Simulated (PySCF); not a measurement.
Isomers of C3H4O. All species are isolated molecules in the gas phase. One relaxed conformer stands for each flexible species; it need not be the lowest. Strings in code marks are SMILES.

Method: PySCF 2.14.0 with PBE-D3(BJ)/def2-TZVP // B3LYP-D3(BJ)/def2-TZVP. 

```tsv
species	dipole moment (D)	HOMO–LUMO gap (eV)
`O=C1CC1`	2.78	3.42
`CC=C=O`	(withheld)	3.41
`C=C=CO`	–	4.05
`C=C1CO1`	(withheld)	5.47
`C1[C@@H]2O[C@H]12`	2.24	(withheld)
`CC#CO`	1.50	5.10
`C#CCO`	–	5.80
`C=CC=O` (C–C–C–O torsion 180°)	–	(withheld)
`C1=C(C1)O` (H–O–C–C torsion 180°)	–	5.30
`COC#C`	2.00	5.91
`C1OC=1C`	2.53	3.42
```

### Question
Complete the blanks.

### Answer

- `CC=C=O`, dipole moment (D): 1.76
- `C=C1CO1`, dipole moment (D): 1.59
- `C1[C@@H]2O[C@H]12`, HOMO–LUMO gap (eV): 5.78
- `C=CC=O` (C–C–C–O torsion 180°), HOMO–LUMO gap (eV): 2.99
